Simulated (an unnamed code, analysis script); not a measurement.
# Energy of spin spirals in a free-standing square Fe monolayer, spacing 2.52 Å

Wanted: E(q) and the moments of a free-standing square Fe monolayer, spacing 2.52 Å along a path through the zone.

Calculated with the unnamed code; PBE, PAW set soft_1.

**1. Starting point**

The cell holds 1 atom: 1 Fe. Its edges and angles: a = 2.520 Å, b = 2.520 Å, c = 14.000 Å, α = 90.0°, β = 90.0°, γ = 90.0°. An idealised lattice of chosen spacing, in vacuum. Vacuum lies along c.

**2. Two spin channels first**

The work starts on two spin channels, which tell the size of the moments.

Contents of input.yaml:

```yaml
crystal:
  lattice:
    - [2.52, 0.0, 0.0]
    - [0.0, 2.52, 0.0]
    - [0.0, 0.0, 14.0]
  atoms:
    - { symbol: Fe, position: [0.0, 0.0, 0.5], spin: 2.8 }
magnetization:
  spin_polarized: true
kpoints:
  mp_grid: { grid: [9, 9, 1] }
hamiltonian:
  xc: pbe
  pseudopotentials: { kind: paw, paw: { folder: soft_1 } }
scf:
  occupations: { method: fermi_dirac, width: 0.05 }
  max_iter: 120
  convergence: { dr2_threshold: 1.0e-08 }
  lower_state_search: "off"
output:
  write_density: true
  write_potential: true
  elf: true
  volumetric_format: npy
```

On the command line:

```bash
dft run input.yaml --threads 4 --pin off --max-ram 8192MiB --backend cpu --events-out ev --progress --plain --runs-dir out
```

Numbers of over 12 decimals in the logs are rounded to 6 here.

What it wrote:

```text
Engine: dft, aarch64-unknown-linux-gnu
Pseudopotentials: kind: paw
Pseudopotential: Fe, paw, valence charge 16, recommended cutoff 420 eV (normal), soft_1/Fe.paw
Functional definition: PBE
  parameter kappa = 0.804
  parameter beta = 0.066725
  exchange = pbe_x(kappa = kappa, mu = beta*pi^2/3)
  correlation = pbe_c(beta = beta)
Crystal: 1 atoms, lattice volume = 88.906 Å³
Basis set: ecut = 420 eV, 1735 PW (Γ)
Bands: 14, of which v1, the nominal top of the filled ones, is band 8 counted from 1 (7 counted from 0)
Symmetry: 16 space group operations
Space group: P4/mmm (ITA 123), of the structure as read, at distance tolerance 4.5e-5 Å
Magnetic group: BNS 123.339 (UNI 999), of the structure as read, at distance tolerance 4.5e-5 Å
k-points: 15 of 81
Non-local potential: Fe, projectors of the file, l = 0: 3, l = 1: 2, l = 2: 3, l = 3: 1
PAW form: soft (Blöchl's): semilocal exchange-correlation on the pseudo side does not see the compensation charge
PAW one-centre angular grid: Fe, 590 points (default); XC on 64 Gauss nodes
Initial density: superposition of atomic densities (neutral atoms: chi_scale 0, normalization atom)
Starting moments: Σ|m| = 2.8 μB on 1 of 1 site
Initial wavefunctions: pseudopotential atomic-orbital guess
Functional: x = pbe(κ = 0.804, μ = 0.219515), c = pbe(β = 0.066725)
SCF iter   1: F=—  HF=-4478.718250 eV  |F-HF|=—  |Δ(HF+E_count)|=         —  Δρ=2.91e-2 (↑2.91e-2 ↓2.55e-2)  dr2=2.36e0  dr2_m=1.79e-1  M=2.914 μB ∫|m|=2.927 μB  β_m=1.00  ethr=3.10e-3  ⟨swp⟩=5.8  Hψ=2417  notcnv=0
preconditioner: auto → LDOS  [metal: Δε(μ)=0.051 eV  Ē_g=8.180 eV  σ=0.050 eV  W_gap=0.24  n_scr=8 (ndim 8)  ℏωp=11.1 eV  f_vac=0.681  D(μ)=2.13/eV (n_scr^D=8)]
spin=Collinear: LDOS preconditioning applied to the charge; magnetization (m = ρ↑ − ρ↓) channel mixes plain (no charge-response kernel on spin).
SCF iter   2: F=—  HF=-4478.527445 eV  |F-HF|=—  |Δ(HF+E_count)|=   1.91e-1  Δρ=1.57e-2 (↑1.57e-2 ↓9.21e-3)  dr2=8.49e-1  dr2_m=3.13e-2  M=2.944 μB ∫|m|=3.013 μB  β_m=1.00  ethr=3.10e-3  ⟨swp⟩=2.6  Hψ=967  notcnv=0  defer=12
SCF iter   3: F=—  HF=-4478.360099 eV  |F-HF|=—  |Δ(HF+E_count)|=   1.67e-1  Δρ=7.24e-3 (↑5.59e-3 ↓7.24e-3)  dr2=1.12e-1  dr2_m=1.71e-2  M=2.999 μB ∫|m|=3.068 μB  β_m=1.00  ethr=3.10e-3  ⟨swp⟩=2.7  Hψ=658  notcnv=0  defer=12
SCF iter   4: F=—  HF=-4478.386056 eV  |F-HF|=—  |Δ(HF+E_count)|=   2.60e-2  Δρ=4.56e-3 (↑4.18e-3 ↓4.56e-3)  dr2=3.18e-2  dr2_m=6.31e-3  M=3.060 μB ∫|m|=3.128 μB  β_m=1.00  ethr=6.98e-4  ⟨swp⟩=2.2  Hψ=763  notcnv=0  defer=18
SCF iter   5: F=—  HF=-4478.413670 eV  |F-HF|=—  |Δ(HF+E_count)|=   2.76e-2  Δρ=2.28e-3 (↑2.28e-3 ↓1.64e-3)  dr2=1.82e-3  dr2_m=2.48e-3  M=3.100 μB ∫|m|=3.171 μB  β_m=1.00  ethr=1.99e-4  ⟨swp⟩=3.1  Hψ=716  notcnv=0  defer=19
SCF iter   6: F=—  HF=-4478.428596 eV  |F-HF|=—  |Δ(HF+E_count)|=   1.49e-2  Δρ=8.59e-4 (↑7.71e-4 ↓8.59e-4)  dr2=8.04e-4  dr2_m=2.08e-4  M=3.107 μB ∫|m|=3.181 μB  β_m=0.30  ethr=1.14e-5  ⟨swp⟩=2.5  Hψ=697  notcnv=0  defer=19
Mixer restart at iter 6: flushing history
spin-set hold released at iteration 6 (site moments contracting): the magnetisation degrees of freedom join the quasi-Newton model from the next iteration; the mixer history was flushed
SCF iter   7: F=—  HF=-4478.440215 eV  |F-HF|=—  |Δ(HF+E_count)|=   1.16e-2  Δρ=7.66e-4 (↑6.54e-4 ↓7.66e-4)  dr2=4.13e-4  dr2_m=2.59e-4  M=3.108 μB ∫|m|=3.184 μB  β_m=0.65  ethr=5.02e-6  ⟨swp⟩=2.4  Hψ=669  notcnv=0  defer=19
SCF iter   8: F=—  HF=-4478.452237 eV  |F-HF|=—  |Δ(HF+E_count)|=   1.20e-2  Δρ=4.72e-4 (↑1.63e-4 ↓4.72e-4)  dr2=7.63e-5  dr2_m=7.77e-5  M=3.111 μB ∫|m|=3.192 μB  β_m=0.79  ethr=2.58e-6  ⟨swp⟩=2.0  Hψ=801  notcnv=0  defer=19
SCF iter   9: F=—  HF=-4478.452295 eV  |F-HF|=—  |Δ(HF+E_count)|=   5.85e-5  Δρ=3.04e-4 (↑3.04e-4 ↓1.07e-4)  dr2=8.97e-5  dr2_m=9.21e-6  M=3.110 μB ∫|m|=3.192 μB  β_m=0.70  ethr=4.77e-7  ⟨swp⟩=2.0  Hψ=776  notcnv=0  defer=18
SCF iter  10: F=—  HF=-4478.452283 eV  |F-HF|=—  |Δ(HF+E_count)|=   1.15e-5  Δρ=5.74e-5 (↑9.83e-6 ↓5.74e-5)  dr2=2.30e-6  dr2_m=8.47e-7  M=3.111 μB ∫|m|=3.193 μB  β_m=0.76  ethr=4.77e-7  ⟨swp⟩=2.5  Hψ=729  notcnv=0  defer=18
SCF iter  11: F=—  HF=-4478.452285 eV  |F-HF|=—  |Δ(HF+E_count)|=   1.77e-6  Δρ=9.01e-6 (↑3.65e-6 ↓9.01e-6)  dr2=1.46e-7  dr2_m=9.02e-9  M=3.111 μB ∫|m|=3.193 μB  β_m=0.85  ethr=1.44e-8  ⟨swp⟩=2.0  Hψ=539  notcnv=0  defer=16
iter 12 met the thresholds in force, and the SCF goes on: an eigenvalue changes by 0.89 meV, over its tolerance of 0.16 meV (output.eigenvalues, Limitations)
SCF iter  12: F=-4478.452285 eV  HF=-4478.452285 eV  |F-HF|=4.35e-9  |Δ(HF+E_count)|=   1.03e-7  Δρ=1.95e-6 (↑1.43e-6 ↓1.95e-6)  dr2=9.01e-9  dr2_m=2.15e-10  M=3.111 μB ∫|m|=3.193 μB  β_m=0.81  ethr=6.25e-11  ⟨swp⟩=5.0  Hψ=1707  notcnv=0
iter 13 met the thresholds in force, and the SCF goes on: an eigenvalue changes by 0.20 meV, over its tolerance of 0.16 meV (output.eigenvalues, Limitations)
SCF iter  13: F=-4478.452285 eV  HF=-4478.452285 eV  |F-HF|=4.77e-10  |Δ(HF+E_count)|=   2.83e-9  Δρ=1.41e-7 (↑1.00e-7 ↓1.41e-7)  dr2=4.54e-11  dr2_m=6.63e-12  M=3.111 μB ∫|m|=3.193 μB  β_m=1.00  ethr=5.63e-11  ⟨swp⟩=2.2  Hψ=1389  notcnv=0
Mixer restart at iter 13: flushing history
SCF iter  14: F=-4478.452285 eV  HF=-4478.452285 eV  |F-HF|=1.11e-10  |Δ(HF+E_count)|=  5.25e-10  Δρ=2.23e-7 (↑1.49e-7 ↓2.23e-7)  dr2=1.19e-10  dr2_m=2.14e-12  M=3.111 μB ∫|m|=3.193 μB  ethr=1.00e-12  ⟨swp⟩=1.7  Hψ=1270  notcnv=0
SCF 1 converged in 14 iterations: F = -4478.452285 eV  dr2 = 1.19e-10
  greatest PAW one-centre occupation: 1.002 electrons in one spin orbital (limit 2), on the Fe atom at site 0 (counted from 0), in its partial waves of l = 1
WARN: The output density's exchange-correlation potential varies sharply where the density is thin. Do not read a vacuum level from v_tot or v_xc, or from such a field of the output density. On a cell that repeats whose density bears no net charge and no dipole along the vacuum's axis use v_es (v_loc + v_h of the components); under efield.dipole_correction with no amplitude use v_es + v_field, which holds any externa [...]
SCF converged after 14 iterations
an eigenvalue changed by more than its tolerance at an iteration that met the thresholds in force, so the SCF went on 2 times, its first undamped step at iteration 13: the last check found none over its tolerance
Magnetization: 3.1106 μB (9.5553 up, 6.4447 down)
Absolute magnetization: 3.1933 μB (∫|ρ↑−ρ↓|, with the PAW one-centre terms)
Spin contamination: 0.0525 ħ² per cell (⟨S²⟩ above its minimum at these occupations)
Per-site moments (μB) at R_I (Å): [(3.018709, 1.0395)]
Free energy (F): -4478.452285 eV
Harris-Foulkes:  -4478.452285 eV  (|F-HF|=1.11e-10)
Internal energy: -4478.440463 eV  (E = F + TS)
E sigma→0 (E₀):  -4478.446374 eV
Entropy (-TS):   -0.011822 eV (-11.822 meV/atom)
Fermi energy:    -1.143068 eV
--- Per-component energies (eV) ---
  E_band       = -525.576345
  E_kinetic    = 325.066002
  E_local      = -9340.849009  (includes V_loc(G=0)·N_el)
  E_nonlocal   = 296.226747
  E_hartree    = 4331.558476
  E_xc         = -106.543932
  E_vxc        = -136.491441  (∫ρ·V_xc dr)
  E_paw        = -1386.376914  (= ΣΔE_a)
  E_vpaw       = -332.643468  (= ΣTr[D̂ρ^β])
  E_aug_tail   = -0.001043  (compensation charges beyond the density's cutoff)
  E_ewald      = 1402.479210
  E_smearing   = -0.011822  (= −TS)
  E_closure    = 0.000000  (closes the sum)
  Σ components = -4478.452285   (vs F -4478.452285, Δ=0.00e0)
--- Band table (eV; the first three rows and the last of 30) ---
  k-point 0 ↑: bands = [... 4 lower, -6.5413, -4.6478, -4.1726, -2.7210, -2.7210, -2.2285, -0.9927, 2.6096, ... 2 higher]
  k-point 1 ↑: bands = [... 4 lower, -6.2280, -4.5151, -4.0926, -3.0522, -2.7062, -2.3356, -0.4891, 2.8913, ... 2 higher]
  k-point 2 ↑: bands = [... 4 lower, -5.4582, -4.0325, -3.8608, -3.6106, -2.6685, -2.5978, 0.6423, 3.7369, ... 2 higher]
  k-point 14 ↓: bands = [... 4 lower, -2.6874, -1.3182, -1.2596, 0.4122, 1.2188, 4.5245, 5.9199, 9.5662, ... 2 higher]
```

The job ended after 2 s (4 threads of Arm Neoverse V1, shared host; peak memory 0.3 GiB; 5.5 s of CPU time).

In the SCF lines HF is the Harris–Foulkes energy and dr2 the Hartree energy of the density residual, in eV; the loop may stop once dr2 is under the threshold and the program's other checks hold. Hψ counts applications of the Hamiltonian.

Spin moment in the atom's sphere by atom:

| atom | spin moment in the atom's sphere (μB) |
| --- | --- |
| Fe1 | 3.02 |

The run ends ferromagnetic, with a net moment of 3.11 μB a cell. With one Fe atom carrying the moment, parallel order of its images is forced by the cell, not found.

Spin density in the ca plane at fractional y = 0.000, with atoms of Fe within 0.2 Å of it.

Ten even steps from '0' (0.0 e/Å³) to '9' (5.5 e/Å³), each cell a mean:
```
0000000000000000001463000000000000000000
0000000000000000000110000000000000000000
0000000000000000000000000000000000000000
0000000000000000000000000000000000000000
0000000000000000000000000000000000000000
0000000000000000000000000000000000000000
0000000000000000001342000000000000000000
0000000000000000002794100000000000000000
```
Columns run along c (14.0 Å), rows up along a (2.5 Å). Atoms in or near the plane, at fractional coordinates: Fe at (0.50, 0.00).

Valence density in the ca plane at fractional y = 0.000, with atoms of Fe within 0.2 Å of it. It is the smooth field of the valence electrons, not physical close to the nuclei.

Ten steps, logarithmic in the rise over the least value, from '0' (0 e/Å³) to '9' (28 e/Å³), each cell a mean:
```
0000000000000000015897300000000000000000
0000000000000000013564200000000000000000
0000000000000000001222100000000000000000
0000000000000000001111100000000000000000
0000000000000000001121100000000000000000
0000000000000000012453100000000000000000
0000000000000000014786300000000000000000
0000000000000000015998410000000000000000
```
Columns run along c (14.0 Å), rows up along a (2.5 Å). Atoms in or near the plane, at fractional coordinates: Fe at (0.50, 0.00).

ELF in the ca plane at fractional y = 0.000, with atoms of Fe within 0.2 Å of it. It is the smooth field of the valence electrons, not physical close to the nuclei.

Ten even steps from '0' (0.00) to '9' (0.89), each cell a mean:
```
0000000000000000113785211000000000000000
0000000000000001112443211100000000000000
0000000000000001222222222100000000000000
0000000000000012333323332100000000000000
0000000000000001332222332100000000000000
0000000000000001222333221100000000000000
0000000000000001113675211000000000000000
0000000000000000114896211000000000000000
```
Columns run along c (14.0 Å), rows up along a (2.5 Å). Atoms in or near the plane, at fractional coordinates: Fe at (0.50, 0.00).

**3. Mesh refined**

Levels at the Fermi energy are partly filled, so moments and energy differences can hang on the k-mesh, and the state is solved again on a denser one.

input.yaml, the sections that differ from step 2:

```yaml
crystal:
  lattice:
    - [2.52, 0.0, 0.0]
    - [0.0, 2.52, 0.0]
    - [0.0, 0.0, 14.0]
  atoms:
    - { symbol: Fe, position: [0.0, 0.0, 0.5], spin: 3.02 }
kpoints:
  mp_grid: { grid: [21, 21, 1] }
basis:
  ecutwfc: 420.0
checkpoint:
  read: start
  write: ck
  compress: false
  write_wavefunctions: false
  write_every: 100000
# magnetization, hamiltonian, scf: as in step 2
# output: removed
```

What it wrote:

```text
[...]
SCF converged after 8 iterations
Magnetization: 3.0752 μB (9.5376 up, 6.4624 down)
Absolute magnetization: 3.1636 μB (∫|ρ↑−ρ↓|, with the PAW one-centre terms)
[...]
Per-site moments (μB) at R_I (Å): [(2.992188, 1.0395)]
Free energy (F): -4478.453877 eV
[...]
Internal energy: -4478.438734 eV  (E = F + TS)
E sigma→0 (E₀):  -4478.446306 eV
Entropy (-TS):   -0.015144 eV (-15.144 meV/atom)
Fermi energy:    -1.139073 eV
[...]
```

It took 2 s on 4 threads; peak memory 0.4 GiB; 7 s of CPU time.

Spin moment in the atom's sphere by atom:

| atom | spin moment in the atom's sphere (μB) |
| --- | --- |
| Fe1 | 2.99 |

The run ends ferromagnetic, with a net moment of 3.08 μB a cell, against 3.11 μB on the first mesh.

Each spiral starts from these moments, tilted 90° from the rotation axis z (a flat spiral); sizes are free, while the program holds flat spirals in their plane. Spin–orbit coupling is switched off, so the energy does not depend on how the axis lies in the crystal. The folder named start holds the saved collinear state, from which each run begins.

The runs on spinors take the mesh 20×20×1.

**4. q = (0, 0, 0)**

The reference is the same input at q = 0, so that basis and exchange-correlation form match those at other q. Every q is chosen so that q/2 is a mesh vector: every spiral then samples the k-points of q = 0, and much mesh noise cancels.

input.yaml, the sections that differ from step 3:

```yaml
crystal:
  lattice:
    - [2.52, 0.0, 0.0]
    - [0.0, 2.52, 0.0]
    - [0.0, 0.0, 14.0]
  atoms:
    - { symbol: Fe, position: [0.0, 0.0, 0.5], spin: 2.99, spin_axis: [1.0, 0.0, 0.0] }
kpoints:
  mp_grid: { grid: [20, 20, 1] }
magnetization:
  noncollinear: true
  spin_spiral: { q: [0.0, 0.0, 0.0] }
checkpoint:
  read: start
# hamiltonian, scf, basis: as in step 3
```

On the command line:

```bash
dft run input.yaml --threads 1 --pin off --max-ram 2048MiB --backend cpu --events-out ev --progress --plain --runs-dir out
```

What it wrote:

```text
Warning: checkpoint.read: spin treatment differs: saved collinear, current noncollinear; the saved charge density seeds this run and the saved magnetisation is carried along the axis that this deck's starting moments share; the saved density holds an absolute magnetisation of 3.2e0 μB; saved orbitals and DFT+U occupations are not carried; the saved PAW projector densities are carried along that axis
Warning: checkpoint.read: magnetization.spin_spiral differs: saved none, current q = [0, 0, 0]; the saved state is no spin spiral's: the SCF starts from none of its orbitals and from its density, each atom's moment turned about z as a whole to its place on this deck's spiral. A spiral's own state at q: [0, 0, 0] serves better
[...]
Crystal: 1 atoms, lattice volume = 88.906 Å³
Basis set: ecut = 420 eV, 1735 PW (Γ)
Bands: 24, of which v1, the nominal top of the filled ones, is band 16 counted from 1 (15 counted from 0)
Symmetry: 16 space group operations
k-points: 66 of 400
Spin spiral: q = (0, 0, 0) of the reciprocal vectors; moments are told in the frame that turns with it, a site's in that at the site
[...]
SCF iter   6: F=-4478.454738 eV  HF=-4478.454738 eV  |F-HF|=1.06e-9  |Δ(HF+E_count)|=   4.96e-8  Δρ=3.15e-6  dr2=4.07e-10  dr2_m=2.02e-9  ethr=6.25e-11  |M|=3.08e0 ∫|m|=3.17e0 μB  |m|>n=3.3e-2 m-floor=3.4e-2 τ_xc=4.1e-9 mc-row=3.4e-2 uncertified=6  ⟨swp⟩=3.0  Hψ=3284  notcnv=0
SCF 1 converged in 6 iterations: F = -4478.454738 eV  dr2 = 4.07e-10
[...]
SCF converged after 6 iterations
Magnetization: |M| = 3.0818 μB,  M = (+3.0818, +0.0000, +0.0000) μB
Absolute magnetization: 3.1657 μB (∫|m|, with the PAW one-centre terms)
  site 0: m = (+2.9951, +0.0000, +0.0000) μB, |m| = 2.9951 μB  (R = 1.04 Å)
Free energy (F): -4478.454738 eV
[...]
Internal energy: -4478.439761 eV  (E = F + TS)
E sigma→0 (E₀):  -4478.447249 eV
Entropy (-TS):   -0.014977 eV (-14.977 meV/atom)
Fermi energy:    -1.141998 eV
[...]
```

Run time: 24 s. Hardware: 1 thread; peak memory 0.51 GiB.

The largest moment is 3.00 μB, against 2.99 μB in the collinear run.

**5. q = (0, 0.1, 0)**

Only q changes. The cell stays that of the crystal, since the generalised Bloch theorem carries the rotation from cell to cell.

Changes to input.yaml since step 4:

```diff
@@ -21,3 +21,3 @@
   noncollinear: true
-  spin_spiral: { q: [0.0, 0.0, 0.0] }
+  spin_spiral: { q: [0.0, 0.1, 0.0] }
 checkpoint:
```

What it wrote:

```text
[...]
Crystal: 1 atoms, lattice volume = 88.906 Å³
Basis set: ecut = 420 eV, 1735 PW (Γ)
Bands: 24, of which v1, the nominal top of the filled ones, is band 16 counted from 1 (15 counted from 0)
Symmetry: 4 space group operations
k-points: 121 of 400
[...]
SCF iter   1: F=—  HF=-4478.446916 eV  |F-HF|=—  |Δ(HF+E_count)|=         —  Δρ=2.00e-3  dr2=8.60e-4  dr2_m=1.27e-3  ethr=2.65e-6  |M|=3.04e0 ∫|m|=3.16e0 μB  |m|>n=3.7e-1 m-floor=3.7e-1 τ_xc=6.6e-2 mc-row=3.7e-1 uncertified=2228  β_m=0.30  ⟨swp⟩=2.7  Hψ=20666  notcnv=0
eigensolver tolerance schedule calibrated: the retry pair's looser diagonalisation under-reported the residual by θ = 0.51 (0.17/decade); ethr = c·dr2/N_el runs at the constant in force after the calibration composes with the one it found (an armed cap, an earlier calibration), c = 3.7e-2
[...]
SCF iter   2: F=—  HF=-4478.448543 eV  |F-HF|=—  |Δ(HF+E_count)|=   1.63e-3  Δρ=1.56e-3  dr2=2.44e-4  dr2_m=7.91e-4  ethr=1.97e-6  |M|=3.04e0 ∫|m|=3.16e0 μB  |m|>n=3.5e-1 m-floor=3.5e-1 τ_xc=5.1e-2 mc-row=3.5e-1 uncertified=1972  β_m=0.42  ⟨swp⟩=2.8  Hψ=5608  notcnv=0
[...]
SCF iter   8: F=-4478.451356 eV  HF=-4478.451356 eV  |F-HF|=2.90e-10  |Δ(HF+E_count)|=   5.61e-9  Δρ=1.16e-6  dr2=5.22e-10  dr2_m=2.32e-10  ethr=1.22e-11  |M|=3.04e0 ∫|m|=3.17e0 μB  |m|>n=3.2e-2 m-floor=3.2e-2 τ_xc=1.8e-2 mc-row=3.2e-2 uncertified=18  ⟨swp⟩=1.0  Hψ=8272  notcnv=0
SCF 1 converged in 8 iterations: F = -4478.451356 eV  dr2 = 5.22e-10
[...]
SCF converged after 8 iterations
[...]
Magnetization: |M| = 3.0350 μB,  M = (+3.0350, -0.0000, +0.0000) μB
Absolute magnetization: 3.1714 μB (∫|m|, with the PAW one-centre terms)
  site 0: m = (+2.9747, -0.0000, +0.0000) μB, |m| = 2.9747 μB  (R = 1.04 Å)
Free energy (F): -4478.451356 eV
[...]
Internal energy: -4478.437457 eV  (E = F + TS)
E sigma→0 (E₀):  -4478.444407 eV
Entropy (-TS):   -0.013899 eV (-13.899 meV/atom)
Fermi energy:    -1.133137 eV
[...]
```

Wall time 73 s (1 thread); peak memory 0.69 GiB.

The energy of the cell lies 3.38 meV above that at q = 0, and the largest moment is 2.97 μB against 3.00 μB.

(Continued in part 2 of 2.)

[Logs and program files are shortened in this print: banners, set-up blocks, solver, clock and traceback lines can be left out without a mark of their own.]

[Logs are printed without paths, hosts, clocks, repeated set-up lines and the standing remarks that a program may print on its own settings, such as how far it seeks lower states.]

[Hosts, paths, dates, database ids (printed as entryN), source tags and the programs' standing remarks are cut or masked in the printed files.]
